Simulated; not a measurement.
**Optical spectrum of InSe (R3m) with electron-hole interaction**

How strongly are electron and hole bound in InSe (R3m), and what does that do to ε₂?

Program: an electronic-structure code. Level of theory: G0W0 and the Bethe-Salpeter equation on r2SCAN, plane waves, PAW. Results are calculated unless marked as measured.

**1. The starting structure**

Symmetry: R3m, No. 160, trigonal system. The conventional cell has a = 4.000 Å, b = 4.000 Å, c = 24.950 Å, α = 90.00°, β = 90.00°, γ = 120.00°. In has 3 Se at 2.64 Å and 1 In at 2.80 Å nearest. Nearest to In lie 3 Se at 2.64 Å and 1 In at 2.80 Å. Se has 3 In at 2.64 Å nearest. Nearest to Se lie 3 In at 2.64 Å. Farther neighbours and most contacts between anions are not listed.

The cell and positions come from the Crystallography Open Database and are kept as given unless a step says otherwise. The default PAW set here is soft_2. Its files were made with PBE.

**2. G0W0 for the gap opening**

Now the one-shot GW correction: screening in the RPA, then the self-energy of the levels asked for.

This step: G0W0 on r2SCAN, plane waves, PAW.

input.yaml

```yaml
crystal:
  lattice:
    - [2.0, 1.1547005384, 8.3166666667]
    - [-2.0, 1.1547005384, 8.3166666667]
    - [0.0, -2.3094010768, 8.3166666667]
  atoms:
    - { symbol: In, position: [0.0, 0.0, 0.0] }
    - { symbol: In, position: [0.1122, 0.1122, 0.1122] }
    - { symbol: Se, position: [0.6155, 0.6155, 0.6155] }
    - { symbol: Se, position: [0.83, 0.83, 0.83] }
kpoints:
  mp_grid: { grid: [4, 4, 4] }
hamiltonian:
  xc: r2scan
scf:
  occupations: { method: fixed }
gw:
  n_empty_bands: 480
  ecut_chi: 150
  qp_bands: [v2, c2]
  qp_kpoints: band_edges
  screening: { model: contour_deformation }
```

Launch:

```console
$ dft run input.yaml --threads 3 --pin off --max-ram 92160MiB --backend cuda --events-out ev --progress --plain --runs-dir out --devices 1 --max-vram 13GiB
```

Numbers of over 12 decimals in the logs are rounded to 6 here.

The log of the run:

```text
GPUs: using 1 of 1 available (devices: 1).
Engine: dft, x86_64-unknown-linux-gnu
Pseudopotentials: kind: paw
Pseudopotential: In, paw, valence charge 13, recommended cutoff 500 eV (meta_gga), In.paw
Pseudopotential: Se, paw, valence charge 16, recommended cutoff 500 eV (meta_gga), Se.paw
Functional definition: r2SCAN
  parameter k0 = 0.174
  parameter k1 = 0.065
  parameter a1 = 4.9479
  exchange = r2scan_x(k0 = k0, k1 = k1, a1 = a1)
  correlation = r2scan_c
device memory: the entry about to start is reckoned to put 3.8 GiB on a device that reports 50.8 GiB free (of which the cap on the GPU budget leaves the run 13.0 GiB)
GPU FFT provider: cuFFT
GPU libraries: cuBLAS 13.8.2, cuFFT 12.4.0, cuSOLVER 12.3.4
Crystal: 4 atoms, lattice volume = 115.239 Å³
Basis set: ecut = 500 eV, 2947 PW (Γ), exchange–correlation on 256×256×256 points (64 copies of the dense FFT grid, shifted against one another)
Bands: 35, of which v1, the nominal top of the filled ones, is band 29 counted from 1 (28 counted from 0)
Symmetry: 6 space group operations
Space group: R3m (ITA 160), of the structure as read, at distance tolerance 4.9e-5 Å
k-points: 13 of 64 (time reversal used)
Non-local potential: In, projectors of the file, l = 0: 2, l = 1: 2, l = 2: 2, l = 3: 2
Non-local potential: Se, projectors of the file, l = 0: 2, l = 1: 2, l = 2: 3, l = 3: 1
PAW form: soft (Blöchl's): semilocal exchange-correlation on the pseudo side does not see the compensation charge
PAW frozen core: In, regenerated for the run's functional (the file was generated under x = pbe(κ = 0.804, μ = 0.219515), c = pbe(β = 0.066725))
[...]
gw.qp_kpoints: band_edges: 8 of 13 stored k-points solved, in 1 pass; an edge of the gap read off the rows below is read off those points alone
    valence top: of the k-points left out ik 8 came nearest to being solved in a further pass, in band 29 (counted from 1, as in the quasiparticle table): it holds the edge there only if its correction is more favourable than any solved in that band by at least 0.796 eV; those differ by 0.099 eV
    conduction bottom: of the k-points left out ik 7 came nearest to being solved in a further pass, in band 30 (counted from 1, as in the quasiparticle table): it holds the edge there only if its correction is more favourable than any solved in that band by at least 0.741 eV; those differ by 0.145 eV
    ik  band        ε_KS         Σx   Σc(E_QP)       V_xc       Z   E_QP_lin       E_QP  E_QP is
     2    28      4.9602   -17.2612     1.9234   -14.8125  0.7496     4.4242     4.4350  root
     2    29      5.5381   -15.6663     1.3932   -13.7344  0.7615     4.9889     4.9994  root
     2    30      8.6967    -7.7650    -3.4446   -11.2166  0.7979     8.7037     8.7037  root
     2    31      9.5902    -9.6654    -3.9058   -13.7165  0.7804     9.7360     9.7354  root
     3    28      5.5541   -17.8869     1.7693   -15.6151  0.7570     5.0431     5.0517  root
     3    29      6.4359   -16.0662     1.1515   -14.4032  0.7691     5.9160     5.9243  root
     3    30      9.3994    -9.3632    -3.7670   -13.2453  0.7895     9.5147     9.5144  root
     3    31      9.7898    -8.0911    -3.8592   -12.0357  0.7867     9.8753     9.8751  root
[...]
12    28      6.0794   -18.3155     1.6548   -16.1868  0.7612     5.5987     5.6055  root
    12    29      7.2987   -16.3246     0.7506   -15.1216  0.7765     6.8420     6.8463  root
    12    30      8.1124   -10.2526    -3.4166   -13.7012  0.7982     8.1444     8.1444  root
    12    31      9.9053    -8.0969    -4.0914   -12.2493  0.7909     9.9663     9.9663  root
[key lines of the parts left out:]
SCF converged after 7 iterations
Free energy (F): -22182.516963 eV
Fermi energy:    7.298662 eV
```

Elapsed: 80 s, on 1 × NVIDIA H100 80GB HBM3 (shared by 6 runs) with 3 threads of AMD EPYC 7R13 (Zen 3), shared host; peak memory 2.6 GiB; 2.2 min of CPU time.

The column dr2 measures how far the density is from self-consistency, as an energy; F and HF (Harris–Foulkes) agree once it is small.

Numbers from this step:

```
bands summed                                 : 509
RPA ε∞ on this mesh (eigenvalues)            : 8.108, 8.108, 12.29
plane waves in the screening matrix          : 473
q-points in the mesh                         : 64
G0W0 gap on the mesh                         : 1.298 eV
k of the valence top                         : -0.5, -0.5, -0.5
k of the conduction bottom                   : -0.5, -0.5, -0.5
starting gap on the mesh                     : 0.8137 eV
Z at the valence top                         : 0.7765
Z at the conduction bottom                   : 0.7982
least direct G0W0 gap on the computed points : 1.298 eV
```

The gap on the mesh goes from 0.81 eV to 1.30 eV, a correction of +0.48 eV. Between the two edge states, bare exchange in place of the xc potential would open the gap by 4.65 eV, and correlation takes back 4.17 eV.

The least gap on the mesh changes by +0.484 eV; this is taken as a rigid shift (scissors) of the empty bands in the next step.

**3. Excitons and spectrum**

Light makes an electron and a hole together. The Bethe-Salpeter equation adds their screened attraction and their exchange, in a window of bands around the gap. The screening is rebuilt for this mesh, statically, with 187 empty bands and 150 eV, which need not match the G0W0 run that gave the shift.

This step: Bethe-Salpeter equation with static RPA screening on r2SCAN, plane waves, PAW.

input.yaml, the sections that differ from step 2:

```yaml
gw:
  n_empty_bands: 187
  ecut_chi: 150
  qp_bands: [v1, c1]
  qp_kpoints: []
  bse:
    transition_bands: [v6, c5]
    qp_source: scissors
    spin: both
    broadening: 0.15
    e_max: 7
    de: 0.05
    n_excitons: 12
    scissors: 0.484
# crystal, kpoints, hamiltonian, scf: as in step 2
```

The log of the run:

```text
GPUs: using 1 of 1 available (devices: 1).
[...]
GPU FFT provider: cuFFT
GPU libraries: cuBLAS 13.8.2, cuFFT 12.4.0, cuSOLVER 12.3.4
Crystal: 4 atoms, lattice volume = 115.239 Å³
Basis set: ecut = 500 eV, 2947 PW (Γ), exchange–correlation on 256×256×256 points (64 copies of the dense FFT grid, shifted against one another)
Bands: 35, of which v1, the nominal top of the filled ones, is band 29 counted from 1 (28 counted from 0)
Symmetry: 6 space group operations
[...]
k-points: 13 of 64 (time reversal used)
[...]
GPU buffer pool allocated for 262144 grid points (all kernels)
[...]
SCF iter   1: F=—  HF=-22182.504228 eV  |F-HF|=—  |Δ(HF+E_count)|=         —  Δρ=6.27e-3  dr2=3.95e-2  dr2_τ=1.63e-2  ethr=1.77e-3  ⟨swp⟩=5.0  Hψ=1632  notcnv=0  defer=52
[...]
SCF iter   7: F=-22182.516963 eV  HF=-22182.516963 eV  |F-HF|=1.94e-8  |Δ(HF+E_count)|=   2.27e-7  Δρ=4.98e-6  dr2=3.98e-8  dr2_τ=2.19e-9  ethr=1.72e-10  ⟨swp⟩=9.6  Hψ=1767  notcnv=0
SCF 1 converged in 7 iterations: F = -22182.516963 eV  dr2 = 3.98e-8
[...]
NSCF: frozen V_eff on 13 k-points
[...]
G₀W₀ screening: q 1/13
[... further progress lines ...]
BSE kernel: spin channel 1/2
BSE solve: spin channel 1/2
BSE kernel: spin channel 2/2
BSE solve: spin channel 2/2
[...]
SCF converged after 7 iterations
Free energy (F): -22182.516963 eV
[...]
Internal energy: -22182.516963 eV  (E = F + TS)
E sigma→0 (E₀):  -22182.516963 eV
Fermi energy:    7.298662 eV
[...]
--- Band table (eV; the first three rows and the last of 13) ---
  k-point 0: bands = [... 25 lower, 5.8676, 5.8676, 5.9996, 5.9996, 9.4032, 9.8540, 11.9696, 11.9696, ... 2 higher]
  k-point 1: bands = [... 25 lower, 5.2185, 5.2604, 5.4498, 6.1994, 9.5778, 9.7996, 11.6964, 11.9465, ... 2 higher]
  k-point 2: bands = [... 25 lower, 4.7734, 4.8005, 4.9602, 5.5381, 8.6967, 9.5902, 11.2931, 11.6532, ... 2 higher]
  k-point 12: bands = [... 25 lower, 5.7957, 6.0794, 6.0794, 7.2987, 8.1124, 9.9053, 11.8729, 11.8729, ... 2 higher]
--- G₀W₀: static screening alone, 64 q-points, 187 empty bands' worth ---
[...]
no quasiparticle row is asked (gw.qp_kpoints: []): no self-energy is formed
--- BSE, the full Hamiltonian: transition bands 24..34 (1-based), QP source scissors Δ = 0.4840 eV, η = 0.1500 eV ---
  direct gap over the transition bands E_g = 1.2977 eV
  independent-particle ε₂ (isotropic): the first peak in photon energy that reaches 0.5 of the largest value on the photon grid stands at 3.4500 eV
  singlet: D = 1926 transitions (at most N_k N_v N_c = 64·6·6), matrices of 9.96 MB by symmetry, their asymmetry as assembled 8.63e-14
    solver: dense (1926 poles)
    ε₂ (isotropic): the first peak in photon energy that reaches 0.5 of the largest value on the photon grid stands at 3.2500 eV
    lowest excitons Ω (binding E_g − Ω): Ω1 = 1.1232 eV (0.1746 eV) Ω2 = 2.3151 eV (-1.0174 eV) Ω3 = 2.3151 eV (-1.0174 eV)
  triplet (exchange-off; dark — its exciton energies are the physical product): D = 1926 transitions (at most N_k N_v N_c = 64·6·6), matrices of 9.96 MB by symmetry, their asymmetry as assembled 8.71e-14
    solver: dense (1926 poles)
[...]
```

It took 42 s on 1 × NVIDIA H100 80GB HBM3 (shared by 6 runs) with 3 threads; peak memory 2.5 GiB.

Numbers from this step:

```
RPA ε∞ on this mesh (eigenvalues)                              : 8.098, 8.098, 12.28
lowest singlet exciton                                         : 1.123 eV
binding of the lowest state below the direct gap               : 0.1746 eV
first strong exciton (over a fiftieth of the strongest listed) : 1.123 eV
direct gap of the transition levels                            : 1.298 eV
transitions in the window                                      : 1926
lowest triplet exciton                                         : 1.097 eV
triplet binding                                                : 0.2006 eV
```

The binding is 0.76 times the screened Coulomb term of one mesh cell (0.23 eV), so it is not shown settled. The estimate is rough where screening is anisotropic.

The lowest singlet stands at 1.123 eV, 0.175 eV under the least direct gap on its mesh.

Singlet. Lines of the exciton spectrum (strongest = 100):

```csv
position (eV),lines merged,label,"weight, relative"
1.123,1,binding 0.175 eV,100
2.315,2,1.017 eV above the gap,85
2.594,2,1.296 eV above the gap,0.0
2.782,1,1.484 eV above the gap,0.7
2.786,1,1.489 eV above the gap,0.1
2.904,1,1.606 eV above the gap,0.0
3.110,2,1.812 eV above the gap,3.2
3.116,2,1.818 eV above the gap,69
```

Labels count from the least direct gap. A state built on deeper or higher bands can be bound though it lies near or above that gap.

The ε₂ has structure finer than the step of the table below, so its rows give means over 0.5 eV, whole bins alone (the curve runs from 0 to 7 eV). Peaks (eV: height): BSE xx=yy 2.30: 7.96, 3.95: 27.6, 6.50: 10.7; BSE zz 1.10: 16.8, 3.35: 10.3, 5.60: 6.14; no interaction, no local fields xx=yy 2.50: 4.60, 4.40: 20.1; no interaction, no local fields zz 1.30: 18.9, 3.45: 17.5, 4.10: 12.5, 4.65: 11.2.

Lorentzian half-width 0.15 eV; transition window only. Limits: finite bands, cutoff and mesh; no spin-orbit coupling; exciton not shown settled in the k mesh. Table of ε₂ by photon energy; means over each step:

```csv
photon energy (eV),BSE xx=yy,BSE zz,"no interaction, no local fields xx=yy","no interaction, no local fields zz"
0.5,0.0918,0.983,0.0542,0.621
1.0,0.221,9.70,0.124,5.66
1.5,0.508,3.38,0.244,8.89
2.0,2.47,0.769,0.662,1.23
2.5,4.79,0.913,3.07,1.02
3.0,7.40,4.64,2.21,3.17
3.5,12.3,8.15,5.06,13.9
4.0,22.5,5.93,9.89,10.7
4.5,11.6,5.37,19.2,9.49
5.0,6.89,4.17,14.9,6.93
5.5,4.15,5.47,9.19,6.46
6.0,5.58,4.82,6.25,8.69
6.5,8.38,3.09,8.20,5.48
```

Lorentzian half-width 0.15 eV; transition window only. ε₁ against photon energy:

```csv
photon energy (eV),BSE xx=yy,BSE zz,"no interaction, no local fields xx=yy","no interaction, no local fields zz"
0.00,8.56,9.55,7.62,10.8
0.25,8.60,9.78,7.64,11.0
0.50,8.71,10.6,7.70,11.6
0.75,8.9,12.5,7.82,12.9
1.00,9.19,14.9,7.99,15.6
1.25,9.62,-1.96,8.22,13.6
1.50,10.3,0.704,8.55,-0.691
1.75,11.2,2.91,9.02,2.95
2.00,12.9,4.24,9.72,5.13
2.25,13.7,5.32,10.9,6.67
2.50,8.81,6.48,10.2,8.12
2.75,12.4,8.00,8.81,9.89
3.00,16.5,10.4,11.0,12.5
3.25,11.9,7.87,12.9,16.7
3.50,13.1,1.76,11.6,7.26
3.75,16.5,3.13,13.9,2.70
4.00,-2.38,2.24,15.5,5.13
4.25,-4.69,1.82,15.4,0.254
4.50,-5.69,2.70,6.63,3.12
4.75,-4.61,0.530,0.668,-1.55
5.00,-4.88,2.07,-0.444,-0.522
5.25,-3.73,2.24,-3.00,-0.00370
5.50,-2.12,1.91,-5.45,2.05
5.75,-0.475,0.115,-2.74,0.831
6.00,0.579,0.103,-0.306,-0.330
6.25,0.349,-1.06,0.130,-3.08
6.50,-3.19,0.0503,0.284,-4.04
6.75,-5.78,1.23,0.348,-2.32
7.00,-5.63,0.707,-5.09,-0.537
```

**4. The same with G0W0 levels in place of the rigid shift**

Each level now takes its own G0W0 correction in place of one rigid shift; window or cutoffs may differ too, as the input shows.

input.yaml, the sections that differ from step 3:

```yaml
gw:
  n_empty_bands: 343
  ecut_chi: 150
  qp_bands: [v1, c1]
  screening: { model: contour_deformation }
  bse:
    transition_bands: [v5, c3]
    qp_source: gw
    spin: both
    broadening: 0.15
    e_max: 5
    de: 0.05
    n_excitons: 12
# crystal, kpoints, hamiltonian, scf: as in step 3
```

The log of the run:

```text
GPUs: using 1 of 1 available (devices: 1).
[...]
GPU FFT provider: cuFFT
GPU libraries: cuBLAS 13.8.2, cuFFT 12.4.0, cuSOLVER 12.3.4
Crystal: 4 atoms, lattice volume = 115.239 Å³
Basis set: ecut = 500 eV, 2947 PW (Γ), exchange–correlation on 256×256×256 points (64 copies of the dense FFT grid, shifted against one another)
Bands: 35, of which v1, the nominal top of the filled ones, is band 29 counted from 1 (28 counted from 0)
Symmetry: 6 space group operations
[...]
k-points: 13 of 64 (time reversal used)
[...]
GPU buffer pool allocated for 262144 grid points (all kernels)
[...]
SCF iter   1: F=—  HF=-22182.504228 eV  |F-HF|=—  |Δ(HF+E_count)|=         —  Δρ=6.27e-3  dr2=3.95e-2  dr2_τ=1.63e-2  ethr=1.77e-3  ⟨swp⟩=5.0  Hψ=1632  notcnv=0  defer=52
[...]
0    27      5.8676   -18.1967     1.7992   -15.9818  0.7576     5.4467     5.4520  root
     0    28      5.9996   -18.1665     1.7368   -16.0122  0.7602     5.5772     5.5823  root
     0    29      5.9996   -18.1665     1.7368   -16.0122  0.7602     5.5772     5.5823  root
     0    30      9.4032   -10.5507    -3.7656   -14.5318  0.7741     9.6202     9.6187  root
     0    31      9.8540    -8.2825    -3.9707   -12.3313  0.7904     9.9323     9.9321  root
     0    32     11.9696    -7.2440    -4.3694   -11.8244  0.7669    12.1817    12.1807  root
[...]
12    29      7.2987   -16.3246     0.8125   -15.1216  0.7764     6.9053     6.9082  root
    12    30      8.1124   -10.2526    -3.3455   -13.7012  0.7981     8.2156     8.2155  root
    12    31      9.9053    -8.0969    -4.0313   -12.2493  0.7908    10.0266    10.0264  root
    12    32     11.8729    -7.1997    -4.3140   -11.7216  0.7700    12.0818    12.0808  root
[...]
direct gap over the transition bands E_g = 1.3073 eV
[...]
solver: dense (980 poles)
[...]
solver: dense (980 poles)
[...]
[key lines of the parts left out:]
SCF converged after 7 iterations
Free energy (F): -22182.516963 eV
Fermi energy:    7.298662 eV
```

Run time: 82 s. Hardware: 1 × NVIDIA H100 80GB HBM3 (shared by 6 runs) with 3 threads; peak memory 2.7 GiB.

This step gave:

- RPA ε∞ on this mesh (eigenvalues): 8.105, 8.105, 12.28
- lowest singlet exciton: 1.134 eV
- binding of the lowest state below the direct gap: 0.1735 eV
- first strong exciton (over a fiftieth of the strongest listed): 1.134 eV
- direct gap of the transition levels: 1.307 eV
- transitions in the window: 980
- lowest triplet exciton: 1.109 eV
- triplet binding: 0.1988 eV

The binding is 0.76 times the screened Coulomb term of one mesh cell (0.23 eV), so it is not shown settled. The estimate is rough where screening is anisotropic.

The lowest singlet stands at 1.134 eV, 0.174 eV under the least direct gap on its mesh; the first exciton run gave 1.123 eV and 0.175 eV.

(Continued in part 2 of 2.)

[Paths, hosts, dates, memory and timing lines, banners, echoed tables and standing remarks are left out of the program output.]

[Logs are printed without paths, hosts, clocks, repeated set-up lines and the standing remarks that a program may print on its own settings, such as how far it seeks lower states.]

[Runs of the session that timed out or met a known fault of the program may be left out.]

[Cells called generated may have been cut or substituted from an entry of the Crystallography Open Database or the Materials Project.]

[Hosts, paths, dates, database ids (printed as entryN), source tags and the programs' standing remarks are cut or masked in the printed files.]
